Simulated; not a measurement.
Starting geometry of a relaxation: Hf(CH3)3(OH), start shape: tetrahedral.

```xyz
15

Hf    -0.2132    -0.3107    -0.0790
C     -0.2132    -0.3107     2.3379
H     -1.2407    -0.3107     2.7017
H      0.3005    -1.2005     2.7017
H      0.3005     0.5791     2.7017
C      2.0654    -0.3107    -0.8846
H      2.7510    -0.3107    -0.0372
H      2.2372    -1.2005    -1.4903
H      2.2372     0.5791    -1.4903
C     -1.3525     1.6627    -0.8846
H     -0.9309     1.9598    -1.8448
H     -2.4139     1.4460    -1.0059
H     -1.2275     2.4735    -0.1670
O     -1.3072    -2.2055    -0.8525
H     -0.9928    -2.5402    -1.7070
```
Charge 0, spin multiplicity 1.

Level of theory: PBE0/def2-TZVP with def2 ECPs, restricted as run.

After 33 energy evaluations the energy has fallen by 170.4 kJ/mol and the intended bonds are there, in a shape that is tetrahedral. The end point (C1): not proven a minimum (small imaginary modes left: 30i cm⁻¹).

Final distances Hf1–C2 2.228 Å, Hf1–C6 2.228 Å, Hf1–C10 2.228 Å, Hf1–O14 1.912 Å; angles at Hf1 108, 108, 108, 111, 111, 111°.

Spin–orbit coupling is left out, which matters for heavy atoms. Bonds are judged by distance (1.2 times the sum of covalent radii, 1.32 for bridging hydrogen, 1.5 where pieces are held stiffly; atoms across a flat four-ring of two O, N, S or halogen bridges, and doubly bridged s-block atoms, are not joined).

The first relaxation and Hessian took around 8 core-minutes (rough).
